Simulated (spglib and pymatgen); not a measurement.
Space group Pm-3m (No. 221); a = b = c = 4.232 Å, α = β = γ = 90.00°

| atom | site | symmetry | x | y | z |
|---|---|---|---|---|---|
| Rb | 1a | m-3m | 0.0000 | 0.0000 | 0.0000 |
| Mn | 1b | m-3m | 0.5000 | 0.5000 | 0.5000 |
| F | 3c | 4/mm.m | 0.0000 | 0.5000 | 0.5000 |

Q: Compute the powder pattern for neutron radiation (λ = 1.5401 Å).

A: Simulated powder pattern, neutron, λ = 1.5401 Å (kinematic, ideal powder, no thermal factors, coherent scattering alone; the 30 strongest lines at most, above 1 %, up to 2θ = 90°):

| 2θ (°) | I/Imax (%) | hkl |
|---|---|---|
| 20.97 | 7.5 | (100) |
| 29.82 | 1.5 | (110) |
| 36.74 | 100 | (111) |
| 42.68 | 31 | (200) |
| 48.01 | 6.5 | (210) |
| 52.93 | 1.1 | (211) |
| 61.94 | 33 | (220) |
| 66.16 | 4.9 | (221)+(300) |
| 74.23 | 97 | (311) |
| 78.14 | 16 | (222) |
| 81.99 | 3.0 | (320) |
| 85.80 | 1.1 | (321) |

The structure is the DFT-relaxed one (GGA, GGA+U or r2SCAN) of Materials Project entry mp-558749. By spglib and pymatgen, symprec 0.01 Å.
